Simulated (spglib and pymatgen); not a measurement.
Space group Cmcm (No. 63); a = 6.279 Å, b = 10.194 Å, c = 6.051 Å, α = β = γ = 90.00°

```tsv
atom	site	symmetry	x	y	z
La	4c	m2m	0.0000	0.2658	0.2500
Zn	8e	2..	0.2188	0.0000	0.0000
Zn	4c	m2m	0.0000	0.1469	0.7500
Zn	4c	m2m	0.0000	0.6103	0.2500
```

Question: Which reflections appear in the electron diffraction pattern down [210]?

Answer: one of each Friedel pair, out to 0.83 1/Å (kinematic intensities, thin crystal, no double diffraction; above 0.5 % of the strongest):

```json
[
 {"hkl": "002", "g (1/Å)": "0.331", "d (Å)": "3.026", "I (%)": "39"},
 {"hkl": "2 -4 0", "g (1/Å)": "0.505", "d (Å)": "1.979", "I (%)": "15"},
 {"hkl": "2 -4 1", "g (1/Å)": "0.532", "d (Å)": "1.881", "I (%)": "11"},
 {"hkl": "2 -4 -1", "g (1/Å)": "0.532", "d (Å)": "1.881", "I (%)": "11"},
 {"hkl": "2 -4 2", "g (1/Å)": "0.604", "d (Å)": "1.656", "I (%)": "11"},
 {"hkl": "2 -4 -2", "g (1/Å)": "0.604", "d (Å)": "1.656", "I (%)": "11"},
 {"hkl": "004", "g (1/Å)": "0.661", "d (Å)": "1.513", "I (%)": "100"},
 {"hkl": "2 -4 3", "g (1/Å)": "0.708", "d (Å)": "1.413", "I (%)": "6.5"},
 {"hkl": "2 -4 -3", "g (1/Å)": "0.708", "d (Å)": "1.413", "I (%)": "6.5"},
 {"hkl": "2 -4 4", "g (1/Å)": "0.832", "d (Å)": "1.202", "I (%)": "7.3"},
 {"hkl": "2 -4 -4", "g (1/Å)": "0.832", "d (Å)": "1.202", "I (%)": "7.3"}
]
```

The structure is the DFT-relaxed one (GGA, GGA+U or r2SCAN) of Materials Project entry mp-861620. (spglib and pymatgen; tolerance 0.01 Å.)
